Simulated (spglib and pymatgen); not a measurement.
```cif
data_Bi10La6Mg2
_chemical_formula_sum 'La6 Mg2 Bi10'
_space_group_name_H-M_alt 'P63/mcm'
_space_group_IT_number 193
_space_group_name_Hall '-P 6c 2'
_cell_length_a 9.86700
_cell_length_b 9.86700
_cell_length_c 6.61178
_cell_angle_alpha 90.000
_cell_angle_beta 90.000
_cell_angle_gamma 120.000
loop_
_atom_site_label
_atom_site_type_symbol
_atom_site_symmetry_multiplicity
_atom_site_Wyckoff_symbol
_atom_site_fract_x
_atom_site_fract_y
_atom_site_fract_z
_atom_site_occupancy
La1 La 6 g 0.38042 0.38042 0.25000 1
Mg1 Mg 2 b 0.00000 0.00000 0.00000 1
Bi1 Bi 6 g 0.26572 0.26572 0.75000 1
Bi2 Bi 4 d 0.33333 0.66667 0.00000 1
```

### Question
Decompose the zone-centre vibrations into irreducible representations and say which are IR or Raman active.

### Answer
Point group 6/mmm, 18 atoms in the primitive cell, 54 modes. Γ = 2A1g + 3A2g + B1g + 2B2g + 3E1g + 5E2g + 4A2u + 4B1u + 2B2u + 6E1u + 4E2u. Acoustic: A2u + E1u. IR active: 3A2u + 5E1u. Raman active: 2A1g + 3E1g + 5E2g. Silent: 3A2g + B1g + 2B2g + 4B1u + 2B2u + 4E2u. (Labels as in phonopy's character tables, standard setting.)

The structure is the DFT-relaxed one (GGA, GGA+U or r2SCAN) of Materials Project entry mp-568964. Worked out with spglib and pymatgen to 0.01 Å.
